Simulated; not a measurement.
Parameter sweep on a (101) slab of ZrS2 (cut from a parent of space group no. 164; 6 atoms in the cell)

```yaml
crystal:
  lattice:
    - [3.70098, 0.00000, 0.00000]
    - [-1.85049, 6.85256, 0.00000]
    - [0.00000, 0.00000, 19.24850]
  atoms:
    - { symbol: Zr, position: [0.74215, 0.98430, 0.42661] }
    - { symbol: Zr, position: [0.13277, 0.76553, 0.57339] }
    - { symbol: S, position: [0.57630, 0.65260, 0.48954] }
    - { symbol: S, position: [0.90801, 0.31601, 0.36367] }
    - { symbol: S, position: [0.96691, 0.43382, 0.63633] }
    - { symbol: S, position: [0.29862, 0.09724, 0.51046] }
```

Base run A: the program with PBE, self-consistent single point.

Its settings: basis.ecutwfc = 420 eV; kpoints.mp_grid.grid = 6 6 1; hamiltonian.xc = pbe; hamiltonian.pseudopotentials = {kind: paw} (the program's default PAW files); scf.occupations.method = methfessel_paxton; scf.occupations.width = 0.1 eV; efield.axis = 3; efield.dipole_correction = true.

The starting cell comes from a database of computed structures (which also holds hypothetical and non-ambient phases and stackings), without a prior relaxation at this level. The slab is cut from that crystal, and its faces are unrelaxed. Its lattice was rescaled in the plane by a random factor within 2.5 % of one. Spin polarisation is off, though cut faces can carry moments; the slab shows no gap. In the base run, forces exceed 1 eV/Å.

Run A gave: largest force (eV/Å) 3.352; rough core time (s) 10.

Runs:
- B: magnetization.noncollinear: default → true; magnetization.spin_orbit: default → true [PBE with spin-orbit coupling]
- C: hamiltonian.pseudopotentials: {kind: paw} (the program's default PAW files) → {kind: paw_fr}; magnetization.noncollinear: default → true; magnetization.spin_orbit: default → false
- D: hamiltonian.xc: pbe → lda; magnetization.noncollinear: default → true; magnetization.spin_orbit: default → true [LDA (PW92) with spin-orbit coupling]

Question: What does run D change against A?

Answer: The largest force goes from 3.352 to 3.536 eV/Å.

```tsv
run	largest force (eV/Å)	rough core time (s)
A	3.352	10
B	3.348	100
C	3.352	50
D	3.536	90
```

Keys are those of the program.
